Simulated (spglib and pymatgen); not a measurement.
## Tm3(Si3Pd10)2 structure problem

A powder of Tm$_{3}$(Si$_{3}$Pd$_{10}$)$_{2}$ is cubic.

Simulated powder pattern, Cu Kα, λ = 1.54184 Å (kinematic, ideal powder, no thermal factors, no anomalous dispersion; the 18 strongest lines at most, above 1 %, up to 2θ = 90°):

```json
[
 {"2θ (°)": "24.22", "I/Imax (%)": "4.1"},
 {"2θ (°)": "32.87", "I/Imax (%)": "23"},
 {"2θ (°)": "36.11", "I/Imax (%)": "39"},
 {"2θ (°)": "38.38", "I/Imax (%)": "100"},
 {"2θ (°)": "41.94", "I/Imax (%)": "34"},
 {"2θ (°)": "43.96", "I/Imax (%)": "21"},
 {"2θ (°)": "44.62", "I/Imax (%)": "9.0"},
 {"2θ (°)": "47.17", "I/Imax (%)": "4.8"},
 {"2θ (°)": "49.63", "I/Imax (%)": "12"},
 {"2θ (°)": "60.81", "I/Imax (%)": "5.6"},
 {"2θ (°)": "62.89", "I/Imax (%)": "7.1"},
 {"2θ (°)": "64.94", "I/Imax (%)": "29"},
 {"2θ (°)": "66.45", "I/Imax (%)": "14"},
 {"2θ (°)": "70.39", "I/Imax (%)": "4.9"},
 {"2θ (°)": "74.24", "I/Imax (%)": "4.0"},
 {"2θ (°)": "76.61", "I/Imax (%)": "21"},
 {"2θ (°)": "78.02", "I/Imax (%)": "9.0"},
 {"2θ (°)": "89.12", "I/Imax (%)": "4.1"}
]
```

Question: What lattice and cell parameters give these lines?

Answer: Centring F, a = b = c = 12.1855 Å, α = β = γ = 90.00°. Lines: 24.22° (311), 32.87° (420), 36.11° (422), 38.38° (333)+(511), 41.94° (440), 43.96° (531), 44.62° (600)+(442), 47.17° (620), 49.63° (622), 60.81° (800), 62.89° (644)+(820), 64.94° (660)+(822), 66.45° (751)+(555), 70.39° (911)+(753), 74.24° (931), 76.61° (844), 78.02° (933)+(771), 89.12° (11 1 1)+(775). The structure behind the pattern has space group Fm-3m (No. 225); the lines alone need not fix it.

Structure: Materials Project mp-1208056, relaxed with DFT. (spglib and pymatgen; tolerance 0.01 Å.)
